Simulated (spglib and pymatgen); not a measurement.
## Ce7Ir3: a form to analyse

```
Ce7Ir3
1.0
    9.88041     0.00000     0.00000
   -4.94020     8.55669     0.00000
    0.00000     0.00000     6.13729
Ce Ir
14 6
Direct
  0.66667   0.33333   0.54658
  0.33333   0.66667   0.04658
  0.87162   0.74323   0.75248
  0.12839   0.87162   0.25248
  0.25677   0.12839   0.75248
  0.12838   0.25677   0.25248
  0.87161   0.12838   0.75248
  0.74323   0.87161   0.25248
  0.46249   0.92498   0.54397
  0.53751   0.46249   0.04397
  0.07502   0.53751   0.54397
  0.53751   0.07502   0.04397
  0.46249   0.53751   0.54397
  0.92498   0.46249   0.04397
  0.18685   0.37369   0.80165
  0.81315   0.18685   0.30165
  0.62631   0.81315   0.80165
  0.81315   0.62631   0.30165
  0.18685   0.81315   0.80165
  0.37369   0.18685   0.30165
```

### Question
Give the reciprocal lattice vectors (with 2π) and the volume of the Brillouin zone.

### Answer
rows in 1/Å:
```
0.6359  0.3672  0.0000
0.0000  0.7343  0.0000
0.0000  0.0000  1.0238
```

Zone volume 0.4781 Å⁻³.

### Question
How many irreducible k-points remain of a Γ-centred 4×4×4 mesh, with time reversal?

### Answer
12 of 64.

Coordinates from mp-1106112 of the Materials Project (computed, not measured). Worked out with spglib and pymatgen to 0.01 Å.
